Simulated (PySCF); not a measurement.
Gas-phase reaction: Ge(CH3)4 + 2 GeF4 → 3 GeF2 + C4H10 (n-butane) + 2 HF

Energies from PySCF (xtb for GFN2), thermal terms from the rigid-rotor harmonic-oscillator model, ideal gas at 1 bar. † marks an energy on the PBE0/def2-TZVP geometry and frequencies; other levels use their own. MP2 freezes the core. All species are closed-shell singlets. Ge: all electrons, no relativistic terms. MP2 isn't extrapolated to the basis-set limit.

LDA/def2-TZVP† gives ΔH°(298 K) = 291 kJ.

**Question.** What do MP2/def2-TZVPP†, PBE/def2-TZVP†, GFN2-xTB give?

**Answer.** MP2/def2-TZVPP†: 366 kJ; PBE/def2-TZVP†: 203 kJ; GFN2-xTB: -410 kJ. For scale, ΔH°(298 K) is 291 kJ at this level, 253 kJ at ωB97M-V/def2-TZVP†, and runs from -410 to 366 kJ over the 18 levels computed.
